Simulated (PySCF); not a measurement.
H4Si2, SMILES [SiH2]=[SiH2]. Geometry optimised at TPSSh-D3(BJ)/def2-TZVP.

Q: Give the equilibrium geometry at TPSSh-D3(BJ)/def2-TZVP (PySCF confirms it by a frequency run) as Cartesian coordinates in Å, and its point group. (An estimate is asked for; the answer gives what the named calculation found.)

A: point group C2h.
```xyz
6

Si    -1.0746    -0.0597     0.0000
Si     1.0746     0.0597     0.0000
H     -1.8298     0.2454    -1.2330
H     -1.8298     0.2454     1.2330
H      1.8298    -0.2454     1.2330
H      1.8298    -0.2454    -1.2330
```
Charge 0, spin multiplicity 1.
